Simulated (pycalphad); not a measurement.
Source of the numbers: pycalphad with the COST 507 light-alloy database (1999); pressure 1 atm. The database dates from 1999; later assessments differ in places, in temperatures and in the compounds included. Kinetics are ignored, which matters at the lower temperatures.

Molar enthalpy of Al-77.5Ti (wt.%) in equilibrium (SER reference):

```tsv
T (°C)	H (kJ/mol)	phases
2327	70.59	LIQUID
2227	66.45	LIQUID
2127	62.32	LIQUID
2027	58.18	LIQUID
1927	54.05	LIQUID
1827	49.91	LIQUID
1777	47.85	LIQUID
1727	45.78	LIQUID
1627	27.15	BCC_A2
1577	25.39	BCC_A2
1527	23.66	BCC_A2
1427	20.28	BCC_A2
1327	16.75	BCC_A2 + HCP_A3
1227	9.90	HCP_A3
1127	3.02	ALM_D019
1027	-0.61	ALM_D019
927	-4.12	ALM_D019
827	-7.53	ALM_D019
727	-10.87	ALM_D019
627	-14.15	ALM_D019
527	-17.32	ALM_D019
427	-20.46	ALM_D019 + ALTI
327	-23.53	ALM_D019 + ALTI
227	-26.46	ALM_D019 + ALTI
```

Cooling from 1727 °C to 1627 °C, across the freezing range, releases 18.6 kJ/mol, or 457 J/g. The slope is 41 J/(mol K) in the liquid and 35 J/(mol K) just below the solidus, where it includes any heat of precipitation. Liquidus 1680 °C, solidus 1658 °C. Changes were sought between steps of 50 K, so a narrower field can be missed.

Database names, with the compositions (at.%) that they take in these runs: ALM_D019: Ti 66-68 Al 32-34; ALTI: Al 50 Ti 50. BCC_A2 is bcc; HCP_A3 is hcp.
